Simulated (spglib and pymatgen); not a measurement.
Space group I4/mmm (No. 139); a = b = 3.0520 Å, c = 9.8159 Å, α = β = γ = 90.00°

```json
[
 {"atom": "Ti", "site": "4e", "symmetry": "4mm", "x": "0.0000", "y": "0.0000", "z": "0.3384"},
 {"atom": "Rh", "site": "2a", "symmetry": "4/mmm", "x": "0.0000", "y": "0.0000", "z": "0.0000"}
]
```

Describe the stacking of atomic layers parallel to (110) and the surface mesh of an ideal cut.

Surface mesh 4.316 Å × 5.361 Å, angle 113.7°, area 21.18 Å². The stacking repeats (up to a lateral shift) every 2.158 Å. Layers (atoms within 0.1 Å grouped), per mesh:

| layer | height (Å) | atoms | gap to next (Å) |
|---|---|---|---|
| 1 | 0.00 | Rh Ti2 | 2.16 |

Structure: Materials Project mp-1018124, relaxed with DFT. Worked out with spglib and pymatgen to 0.01 Å.
